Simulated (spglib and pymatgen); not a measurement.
# Y(PdO₂)₂ in I4₁/a

Space group I4₁/a, origin choice 1 (No. 88); a = b = 5.7461 Å, c = 10.0066 Å, α = β = γ = 90.00°

```
atom  site  symmetry       x       y       z
----  ----  --------  ------  ------  ------
Y       4a      -4..  0.0000  0.0000  0.0000
Pd      8d        -1  0.2500  0.0000  0.3750
O      16f         1  0.1899  0.1559  0.1978
```

Question: Describe the stacking of atomic layers parallel to (001) and the surface mesh of an ideal cut.

Answer: Surface mesh 5.746 Å × 5.746 Å, angle 90.0°, area 33.02 Å². The stacking repeats (up to a lateral shift) every 5.003 Å. Layers (atoms within 0.1 Å grouped), per mesh:

| layer | height (Å) | atoms | gap to next (Å) |
|---|---|---|---|
| 1 | 0.00 | O2 | 0.52 |
| 2 | 0.52 | Y | 0.52 |
| 3 | 1.05 | O2 | 0.73 |
| 4 | 1.77 | Pd2 | 0.73 |
| 5 | 2.50 | O2 | 0.52 |
| 6 | 3.02 | Y | 0.52 |
| 7 | 3.55 | O2 | 0.73 |
| 8 | 4.28 | Pd2 | 0.73 |

Coordinates from mp-15053 of the Materials Project (computed, not measured). (spglib and pymatgen; tolerance 0.01 Å.)
